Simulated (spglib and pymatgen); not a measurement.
Zn$_{3}$Ir structure problem

This cell was written in a non-standard basis with a shifted origin.

```cif
data_Ir2Zn6
_chemical_formula_sum 'Ir2 Zn6'
_space_group_name_H-M_alt 'P 1'
_space_group_IT_number 1
_cell_length_a 5.21484
_cell_length_b 8.02408
_cell_length_c 7.07741
_cell_angle_alpha 124.533
_cell_angle_beta 42.538
_cell_angle_gamma 90.000
loop_
_space_group_symop_operation_xyz
  'x, y, z'
loop_
_atom_site_label
_atom_site_type_symbol
_atom_site_fract_x
_atom_site_fract_y
_atom_site_fract_z
_atom_site_occupancy
Ir1 Ir 0.10307 0.97677 0.89653 1
Ir2 Ir 0.60307 0.47677 0.89653 1
Zn1 Zn 0.85307 0.47677 0.39653 1
Zn2 Zn 0.35307 0.47677 0.39653 1
Zn3 Zn 0.10307 0.47677 0.89653 1
Zn4 Zn 0.35307 0.97677 0.39653 1
Zn5 Zn 0.85307 0.97677 0.39653 1
Zn6 Zn 0.60307 0.97677 0.89653 1
```

Task: Find the space group, the conventional cell and the occupied Wyckoff positions.

Result: Tetragonal, point group 4/mmm, Pearson symbol tI8; the primitive cell holds 4 atoms. Sites, in one of the equivalent choices of origin:

Space group I4/mmm (No. 139); a = 3.6875 Å, b = 3.6875 Å, c = 8.0241 Å, α = 90.00°, β = 90.00°, γ = 90.00°

```tsv
atom	site	symmetry	x	y	z
Zn	4d	-4m2	0.0000	0.5000	0.2500
Zn	2b	4/mmm	0.0000	0.0000	0.5000
Ir	2a	4/mmm	0.0000	0.0000	0.0000
```

The structure is the DFT-relaxed one (GGA, GGA+U or r2SCAN) of Materials Project entry mp-865362. (spglib and pymatgen; tolerance 0.01 Å.)
